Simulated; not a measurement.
## Unnamed-code run on NiSi₂ (Fm-3m, 3 atoms in the cell): self-consistent single point

Method: PBE, PAW files (plane waves; the unnamed code).

Input:

Input for the unnamed code:
```yaml
crystal:
  lattice:
    - [0.00000000, 2.68850000, 2.68850000]
    - [2.68850000, 0.00000000, 2.68850000]
    - [2.68850000, 2.68850000, 0.00000000]
  atoms:
    - { symbol: Si, position_ang: [1.34425000, 1.34425000, 1.34425000] }
    - { symbol: Si, position_ang: [4.03275000, 4.03275000, 4.03275000] }
    - { symbol: Ni, position_ang: [0.00000000, 0.00000000, 0.00000000] }
kpoints:
  mp_grid: { grid: [9, 9, 9] }
hamiltonian:
  xc: pbe
  pseudopotentials: { paw: { folder: ./paw }, kind: paw }
scf:
  occupations: { method: methfessel_paxton, width: 0.1 }
output:
  forces: true
  eigenvalues: true
  stress: true
```

Log, with long lists cut:

```
WARN basis.ecutwfc = 420 eV, the default
WARN dft: RAYON_NUM_THREADS=1 ignored (pool sized by the plan → 1); use --threads N
Pseudopotentials: kind: paw
Pseudopotential: Si, paw, valence charge 4
Pseudopotential: Ni, paw, valence charge 18
Crystal: 3 atoms, lattice volume = 38.865 Å³
Basis set: ecut = 420 eV, 749 PW (Γ), exchange–correlation on 54×54×54 points (8 copies of the dense FFT grid, shifted against one another)
Bands: 17, of which v1, the nominal top of the filled ones, is band 13 counted from 1 (12 counted from 0)
Symmetry: 48 space group operations
Space group: Fm-3m (ITA 225), of the structure as read, at distance tolerance 3.4e-5 Å
k-points: 35 of 729
Initial density: superposition of atomic densities (chi_scale 0.1, normalization cell, long waves kept (reshape's long-wave potential 0.00 eV rms))
Initial wavefunctions: pseudopotential atomic-orbital guess
Eigensolver: davidson
Functional: x = pbe(κ = 0.804, μ = 0.2195149727645171), c = pbe(β = 0.06672455060314922)
SCF iter   1: F=—  HF=-7113.244831 eV  |F-HF|=—  |Δ(HF+E_count)|=         —  Δρ=9.20e-2  dr2=4.07e0  ethr=3.10e-3  ⟨swp⟩=5.4  Hψ=3049  notcnv=0
all-band conjugate gradients solve this SCF's bands
preconditioner: auto → none
SCF iter   2: F=—  HF=-7112.487730 eV  |F-HF|=—  |Δ(HF+E_count)|=   7.57e-1  S|Δr|=    0.00e0  Δρ=2.39e-2  dr2=3.43e-1  ethr=3.10e-3  ⟨swp⟩=2.4  Hψ=1152  notcnv=0  defer=4
SCF iter   3: F=—  HF=-7112.383895 eV  |F-HF|=—  |Δ(HF+E_count)|=   1.04e-1  S|Δr|=    0.00e0  Δρ=8.48e-3  dr2=1.34e-2  ethr=1.32e-3  ⟨swp⟩=2.5  Hψ=1162  notcnv=0  defer=4
SCF iter   4: F=—  HF=-7112.381237 eV  |F-HF|=—  |Δ(HF+E_count)|=   2.66e-3  S|Δr|=    0.00e0  Δρ=2.23e-3  dr2=1.44e-3  ethr=5.16e-5  ⟨swp⟩=2.3  Hψ=1101  notcnv=0  defer=4
SCF iter   5: F=—  HF=-7112.381247 eV  |F-HF|=—  |Δ(HF+E_count)|=   9.75e-6  S|Δr|=    0.00e0  Δρ=4.91e-4  dr2=6.39e-5  ethr=5.54e-6  ⟨swp⟩=2.3  Hψ=780  notcnv=0  defer=4
SCF iter   6: F=—  HF=-7112.381246 eV  |F-HF|=—  |Δ(HF+E_count)|=   1.16e-6  S|Δr|=    0.00e0  Δρ=2.10e-4  dr2=1.63e-5  ethr=2.46e-7  ⟨swp⟩=2.1  Hψ=822  notcnv=0  defer=4
SCF iter   7: F=—  HF=-7112.381245 eV  |F-HF|=—  |Δ(HF+E_count)|=   1.24e-6  S|Δr|=    0.00e0  Δρ=1.10e-4  dr2=4.22e-6  ethr=6.29e-8  ⟨swp⟩=1.0  Hψ=591  notcnv=0  defer=4
SCF iter   8: F=—  HF=-7112.381244 eV  |F-HF|=—  |Δ(HF+E_count)|=   4.34e-7  S|Δr|=    0.00e0  Δρ=2.27e-5  dr2=1.80e-7  ethr=1.62e-8  ⟨swp⟩=1.1  Hψ=604  notcnv=0  defer=4
SCF iter   9: F=-7112.381244 eV  HF=-7112.381244 eV  |F-HF|=3.04e-10  |Δ(HF+E_count)|=   1.06e-8  S|Δr|=    0.00e0  Δρ=9.55e-7  dr2=3.15e-10  ethr=3.85e-10  ⟨swp⟩=4.5  Hψ=2024  notcnv=0
SCF 1 converged in 9 iterations: F = -7112.381244 eV  dr2 = 3.15e-10
SCF converged after 9 iterations
Stability not checked (fill_not_monotonic)
Free energy (F): -7112.381244 eV
Harris-Foulkes:  -7112.381244 eV  (|F-HF|=3.04e-10)
Internal energy: -7112.381480 eV  (E = F + TS)
E sigma→0 (E₀):  -7112.381303 eV
Entropy (-TS):   0.000235 eV (0.078 meV/atom)
Fermi energy:    13.537677 eV
--- Per-component energies (eV) ---
  E_band       = -340.707163
  E_kinetic    = 430.354967
  E_local      = -4183.593940  (includes V_loc(G=0)·N_el)
  E_nonlocal   = -78.268120
  E_hartree    = 2167.209304
  E_xc         = -230.377571
  E_vxc        = -247.462102  (∫ρ·V_xc dr)
  E_paw        = -2676.224743  (= ΣΔE_a)
  E_vpaw       = -596.159157  (= ΣTr[D̂ρ^β])
  E_aug_tail   = 0.001031  (compensation charges beyond the density's cutoff)
  E_ewald      = -2541.482407
  E_smearing   = 0.000235  (= −TS)
  E_closure    = -0.000000  (closes the sum)
  Σ components = -7112.381244   (vs F -7112.381244, Δ=0.00e0)
--- Forces (eV/Å), atoms counted from 1 ---
  atom   1  Si    -0.00000000    -0.00000000    -0.00000000
   [... zero for the other atoms too ...]
  max |Σ_I F_I| component: 2.78e-17 eV/Å
--- Stress (GPa, compression-positive) ---
        6.516732       0.000000      -0.000000
        0.000000       6.516732       0.000000
       -0.000000      -0.000000       6.516732
  P = ⅓ Tr σ = 6.5167 GPa (65.167 kbar)
  The stress holds the Pulay correction. Without it, at fixed plane waves, as pw.x and ABINIT print it: P = 6.4787 GPa
--- Band table (eV; the first three rows and the last of 35) ---
  k-point 0: bands = ["-91.1940", "-51.5953", "-51.5953", "-51.5953", "-0.5352", "8.1757", "8.1757", "8.1757", "9.9013", "9.9013", "13.3167", "15.2362", "15.2362", "15.2362", "15.7165", "15.7165", "15.7165"]
  k-point 1: bands = ["-91.1940", "-51.5954", "-51.5953", "-51.5953", "-0.3500", "7.8111", "8.2344", "8.2344", "9.8675", "9.8675", "12.8299", "14.1469", "14.4612", "14.4612", "16.4487", "16.4487", "17.4356"]
  k-point 2: bands = ["-91.1940", "-51.5958", "-51.5953", "-51.5953", "0.2000", "6.8153", "8.3815", "8.3815", "9.8193", "9.8193", "11.3044", "13.5558", "13.5558", "14.5266", "16.1377", "16.1377", "17.1638"]
  k-point 34: bands = ["-91.1939", "-51.5962", "-51.5960", "-51.5957", "3.9071", "4.7222", "6.5941", "6.8202", "9.5125", "9.6888", "9.9585", "10.2926", "11.0417", "15.2596", "16.0738", "17.8201", "19.5211"]
```

The run converged in 9 iterations.

The starting cell has typed, rounded lattice constants, without a prior relaxation at this level. Its lattice was rescaled by a random factor within 2.5 % of one. Spin polarisation is off. With a pressure of about 7 GPa the cell is away from its equilibrium volume at this level. The unnamed code's pressure includes its estimate of the finite-basis (Pulay) stress.
